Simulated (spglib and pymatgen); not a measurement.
The cell below is in an arbitrary setting: basis, origin, orientation and order of atoms are not standard.

```cif
data_Li3
_chemical_formula_sum 'Li3'
_space_group_name_H-M_alt 'P 1'
_space_group_IT_number 1
_cell_length_a 4.94887
_cell_length_b 4.94887
_cell_length_c 2.88884
_cell_angle_alpha 90.000
_cell_angle_beta 90.000
_cell_angle_gamma 60.000
loop_
_space_group_symop_operation_xyz
  'x, y, z'
loop_
_atom_site_label
_atom_site_type_symbol
_atom_site_fract_x
_atom_site_fract_y
_atom_site_fract_z
_atom_site_occupancy
Li1 Li 0.14167 0.89767 0.98976 1
Li2 Li 0.47501 0.23100 0.48976 1
Li3 Li 0.80834 0.56433 0.98976 1
```

**Question.** Find the space group, the conventional cell and the occupied Wyckoff positions.

**Answer.** Hexagonal, point group 6/mmm, Pearson symbol hP3; the primitive cell holds 3 atoms. Sites, in one of the equivalent choices of origin:

Space group P6/mmm (No. 191); a = b = 4.9489 Å, c = 2.8888 Å, α = β = 90.00°, γ = 120.00°

```
atom  site  symmetry       x       y       z
----  ----  --------  ------  ------  ------
Li      1a     6/mmm  0.0000  0.0000  0.0000
Li      2d      -6m2  0.3333  0.6667  0.5000
```

Coordinates from mp-1063005 of the Materials Project (computed, not measured). Worked out with spglib and pymatgen to 0.01 Å.
